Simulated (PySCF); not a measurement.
Gas-phase reaction: 2 H3SiOH + SiO2 → 3 H2SiO + H2O

Energies from PySCF, thermal terms from the rigid-rotor harmonic-oscillator model, ideal gas at 1 bar. † marks an energy on the PBE0/def2-TZVP geometry and frequencies. MP2 freezes the core. All species are closed-shell singlets. B3LYP is the form with VWN-RPA correlation. H3SiOH, H2SiO: computed as isolated molecules; such fragments, hydroxides, amides, oligomers or adducts are transient or little studied in the gas. MP2 isn't extrapolated to the basis-set limit; its ΔH°(298 K) is 308.8 kJ in def2-SVP and 310.4 kJ in def2-TZVPP. The harmonic model lacks anharmonicity and excited electronic states, which grow with temperature; levels with a mode under 35 cm⁻¹ are left out. Internal rotation in H3SiOH is treated as a harmonic vibration of one conformer, which makes the entropy rough.

```
level               ΔE electronic, kJ  ΔH°(298 K), kJ  ΔS°(298 K), J/K  ΔG°(2000 K), kJ
------------------  -----------------  --------------  ---------------  ---------------
B3LYP/def2-TZVP†                  305             292              147               25
BLYP/def2-TZVP†                   281             268              147                0
HF/def2-TZVP†                     341             328              147               61
M06-2X/def2-TZVP†                 340             327              147               59
MP2/def2-SVP†                     322             309              147               41
LDA/def2-TZVP†                    340             327              147               59
ωB97M-V/def2-TZVP†                323             310              147               43
ωB97X-V/def2-TZVP†                330             317              147               49
```
ΔH° is lowest at BLYP/def2-TZVP† and highest at HF/def2-TZVP†. No reference value is set beside these.
